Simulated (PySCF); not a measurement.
Be3. Atoms are numbered in the order given.

```xyz
3

Be    -1.2628     0.0000     0.0000
Be     0.6314    -1.0936     0.0000
Be     0.6314     1.0936     0.0000
```
Charge 0, spin multiplicity 1.

Coordinates come from a B3LYP-D3(BJ)/def2-TZVPD optimisation.

Level of theory: ωB97X/def2-TZVPD (PySCF).

Symmetry labels are those of the subgroup C2v that the program uses (full group D3h).

Computed valence orbital energies around the gap with their symmetry:
| orbital | symmetry | energy (eV) |
|---|---|---|
| HOMO−5 | A1 | -113.31 |
| HOMO−4 | A1 | -113.31 |
| HOMO−3 | B1 | -113.31 |
| HOMO−2 | A1 | -12.77 |
| HOMO−1 | A1 | -7.28 |
| HOMO | B1 | -7.28 |
| LUMO | B2 | -0.90 |
| LUMO+1 | A1 | -0.78 |
| LUMO+2 | B1 | 0.25 |
| LUMO+3 | A1 | 0.25 |
